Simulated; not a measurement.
# Input and output of a self-consistent single point for CaHI (P4/nmm, 6 atoms in the cell) (unnamed code)

Method: PBEsol, default PAW files made with PBE (plane waves; the unnamed code).

The input file:

Input for a build of the unnamed code from before 0.2:
```yaml
# CaHI
crystal:
  lattice:
    - [4.071000, 0.000000, 0.000000]
    - [0.000000, 4.071000, 0.000000]
    - [0.000000, 0.000000, 8.941000]
  atoms:
    - { symbol: Ca, position: [0.000000, 0.500000, 0.160000] }
    - { symbol: Ca, position: [0.500000, 0.000000, 0.840000] }
    - { symbol: H, position: [0.000000, 0.000000, 0.000000] }
    - { symbol: H, position: [0.500000, 0.500000, 0.000000] }
    - { symbol: I, position: [0.000000, 0.500000, 0.675000] }
    - { symbol: I, position: [0.500000, 0.000000, 0.325000] }
kpoints:
  mp_grid: { grid: [7, 7, 3] }
hamiltonian:
  xc: pbesol
  pseudopotentials: { kind: paw }
scf:
  occupations: { method: fermi_dirac, width: 0.136 }
output:
  forces: true
  eigenvalues: true
  stress: true
```

The program printed (abridged):

```
WARN basis.ecutwfc = 420 eV, the default
WARN dft: RAYON_NUM_THREADS=1 ignored (pool sized by the plan → 1); use --threads N
scf.n_bands auto-derived: 35 (N_el = 56.0; filled up to band 28; 34 by the electrons, moments and atoms)
Pseudopotentials: kind: paw
Pseudopotential: Ca, paw, valence charge 10
Pseudopotential: H, paw, valence charge 1
Pseudopotential: I, paw, valence charge 17
Crystal: 6 atoms, lattice volume = 148.180 Å³
Basis set: ecut = 420 eV, 2925 PW (Γ), exchange–correlation on 60×60×120 points (8 copies of the dense FFT grid, shifted against one another)
Bands: 35, of which v1, the nominal top of the filled ones, is band 28 counted from 1 (27 counted from 0)
Symmetry: 16 space group operations
Space group: P4/nmm (ITA 129), of the structure as read, at distance tolerance 5.3e-5 Å
k-points: 20 of 147
PAW frozen core: Ca, regenerated for the run's functional, and the local potential with it
PAW frozen core: I, regenerated for the run's functional, and the local potential with it
Initial density: superposition of atomic densities (neutral atoms: chi_scale 0, normalization atom), corrected by the library's trained network
Initial wavefunctions: pseudopotential atomic-orbital guess
Eigensolver: davidson
Functional: x = pbesol(κ = 0.804, μ = 0.12345679012345678), c = pbesol(β = 0.046)
SCF iter   1: F=—  HF=-18489.964343 eV  |F-HF|=—  |Δ(HF+E_count)|=         —  Δρ=4.37e-3  dr2=2.52e-2  ethr=1.77e-3  ⟨swp⟩=10.6  Hψ=4027  notcnv=0
all-band conjugate gradients solve this SCF's bands
preconditioner: auto → Resta (q_TF=auto, 2.320 Å⁻¹)
SCF iter   2: F=—  HF=-18489.958243 eV  |F-HF|=—  |Δ(HF+E_count)|=   6.10e-3  Δρ=2.17e-3  dr2=7.06e-3  ethr=4.50e-5  ⟨swp⟩=2.0  Hψ=975  notcnv=0
SCF iter   3: F=—  HF=-18489.957112 eV  |F-HF|=—  |Δ(HF+E_count)|=   1.13e-3  Δρ=3.93e-4  dr2=5.56e-4  ethr=1.26e-5  ⟨swp⟩=2.0  Hψ=900  notcnv=0
SCF iter   4: F=—  HF=-18489.956998 eV  |F-HF|=—  |Δ(HF+E_count)|=   1.14e-4  Δρ=1.72e-4  dr2=5.51e-5  ethr=9.93e-7  ⟨swp⟩=2.5  Hψ=1068  notcnv=0
SCF iter   5: F=—  HF=-18489.957054 eV  |F-HF|=—  |Δ(HF+E_count)|=   5.59e-5  Δρ=4.20e-5  dr2=4.48e-6  ethr=9.85e-8  ⟨swp⟩=2.0  Hψ=1260  notcnv=0
SCF iter   6: F=—  HF=-18489.957055 eV  |F-HF|=—  |Δ(HF+E_count)|=   1.28e-6  Δρ=1.39e-5  dr2=3.29e-7  ethr=7.99e-9  ⟨swp⟩=2.0  Hψ=1232  notcnv=0
SCF iter   7: F=-18489.957055 eV  HF=-18489.957055 eV  |F-HF|=2.38e-8  |Δ(HF+E_count)|=   1.19e-7  Δρ=3.50e-6  dr2=1.98e-8  ethr=1.79e-10  ⟨swp⟩=7.8  Hψ=3082  notcnv=0
SCF 1 converged in 7 iterations: F = -18489.957055 eV  dr2 = 1.98e-8
SCF converged after 7 iterations
Free energy (F): -18489.957055 eV
Harris-Foulkes:  -18489.957055 eV  (|F-HF|=2.38e-8)
Internal energy: -18489.957049 eV  (E = F + TS)
E sigma→0 (E₀):  -18489.957052 eV
Entropy (-TS):   -0.000006 eV (-0.001 meV/atom)
Fermi energy:    6.678146 eV
--- Per-component energies (eV) ---
  E_band       = -1070.822877
  E_kinetic    = 956.814503
  E_local      = -5565.570347  (includes V_loc(G=0)·N_el)
  E_nonlocal   = -45.840498
  E_hartree    = 2584.750165
  E_xc         = -542.744638
  E_vxc        = -619.342339  (∫ρ·V_xc dr)
  E_paw        = -11148.358469  (= ΣΔE_a)
  E_vpaw       = -966.386278  (= ΣTr[D̂ρ^β])
  E_aug_tail   = -0.002162  (compensation charges beyond the density's cutoff)
  E_ewald      = -4730.067476
  E_core_change = 1.061873  (= ΣΔE_core)
  E_smearing   = -0.000006  (= −TS)
  E_closure    = -0.000000  (closes the sum)
  Σ components = -18489.957055   (vs F -18489.957055, Δ=0.00e0)
--- Forces (eV/Å), atoms counted from 1 ---
  atom   1  Ca     0.00000000     0.00000000    -0.85447664
  atom   2  Ca     0.00000000     0.00000000     0.85447664
  atom   3  H      0.00000000     0.00000000     0.00000000
  atom   4  H      0.00000000     0.00000000    -0.00000000
  atom   5  I      0.00000000     0.00000000     0.04559659
  atom   6  I      0.00000000     0.00000000    -0.04559659
  max |Σ_I F_I| component: 1.11e-16 eV/Å
--- Stress (GPa, compression-positive) ---
       -2.691052       0.000000       0.000000
        0.000000      -2.691052       0.000000
        0.000000       0.000000      -2.937463
  P = ⅓ Tr σ = -2.7732 GPa (-27.732 kbar)
  The stress holds the Pulay correction. Without it, at fixed plane waves, as pw.x and ABINIT print it: P = -2.8061 GPa
--- Band table (eV; the first three rows and the last of 20) ---
  k-point 0: bands = ["-38.7273", "-38.7272", "-38.7237", "-38.7236", "-38.7044", "-38.7044", "-38.7041", "-38.7041", "-38.6970", "-38.6970", "-34.5282", "-34.5223", "-15.6590", "-15.6083", "-15.5767", "-15.5767", "-15.5584", "-15.5584", "-6.8956", [...]
  k-point 1: bands = ["-38.7273", "-38.7272", "-38.7237", "-38.7236", "-38.7044", "-38.7044", "-38.7041", "-38.7041", "-38.6970", "-38.6970", "-34.5281", "-34.5223", "-15.6587", "-15.6086", "-15.5767", "-15.5767", "-15.5584", "-15.5584", "-6.8825", [...]
  k-point 2: bands = ["-38.7273", "-38.7272", "-38.7235", "-38.7235", "-38.7045", "-38.7044", "-38.7042", "-38.7041", "-38.6970", "-38.6969", "-34.5273", "-34.5220", "-15.6553", "-15.6139", "-15.5833", "-15.5747", "-15.5712", "-15.5582", "-6.8291", [...]
  k-point 19: bands = ["-38.7278", "-38.7278", "-38.7220", "-38.7220", "-38.7047", "-38.7047", "-38.7043", "-38.7042", "-38.6964", "-38.6964", "-34.5195", "-34.5192", "-15.6361", "-15.6339", "-15.6180", "-15.6151", "-15.6006", "-15.5991", "-6.2590", [...]
```

The run converged in 7 iterations.

The starting cell comes from a database of published, mostly measured structures (it also holds non-ambient and calculated ones), without a prior relaxation at this level. Spin-orbit coupling is off. The unnamed code's pressure includes its estimate of the finite-basis (Pulay) stress.
